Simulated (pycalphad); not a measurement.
**Phase fractions of Sn-70.2Zn (at.%)**

Computed with pycalphad from the COST 507 light-alloy database (1999), at 1 atm. The database dates from 1999; later assessments differ in places, in temperatures and in the compounds included. Amounts are mole fractions of atoms.

```csv
T (K),liquid,hcp (Zn),bct (Sn)
640,1.000,-,-
600,0.557,0.443,-
560,0.445,0.555,-
520,0.385,0.615,-
480,0.350,0.650,-
440,-,0.701,0.299
400,-,0.701,0.299
360,-,0.701,0.299
320,-,0.701,0.299
```
